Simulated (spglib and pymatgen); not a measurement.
```cif
data_Lu10Si6
_chemical_formula_sum 'Lu10 Si6'
_space_group_name_H-M_alt 'P63/mcm'
_space_group_IT_number 193
_space_group_name_Hall '-P 6c 2'
_cell_length_a 8.18945
_cell_length_b 8.18945
_cell_length_c 6.15490
_cell_angle_alpha 90.000
_cell_angle_beta 90.000
_cell_angle_gamma 120.000
loop_
_atom_site_label
_atom_site_type_symbol
_atom_site_symmetry_multiplicity
_atom_site_Wyckoff_symbol
_atom_site_fract_x
_atom_site_fract_y
_atom_site_fract_z
_atom_site_occupancy
Lu1 Lu 4 d 0.33333 0.66667 0.00000 1
Lu2 Lu 6 g 0.24180 0.24180 0.75000 1
Si1 Si 6 g 0.39458 0.39458 0.25000 1
```

Problem. How many optical modes are there at Γ, of which symmetry, and which show in IR and Raman spectra?

Solution. Point group 6/mmm, 16 atoms in the primitive cell, 48 modes. Γ = 2A1g + 3A2g + B1g + 2B2g + 3E1g + 5E2g + 3A2u + 3B1u + 2B2u + 5E1u + 3E2u. Acoustic: A2u + E1u. IR active: 2A2u + 4E1u. Raman active: 2A1g + 3E1g + 5E2g. Silent: 3A2g + B1g + 2B2g + 3B1u + 2B2u + 3E2u. (Labels as in phonopy's character tables, standard setting.)

Coordinates from mp-11908 of the Materials Project (computed, not measured). (spglib and pymatgen; tolerance 0.01 Å.)
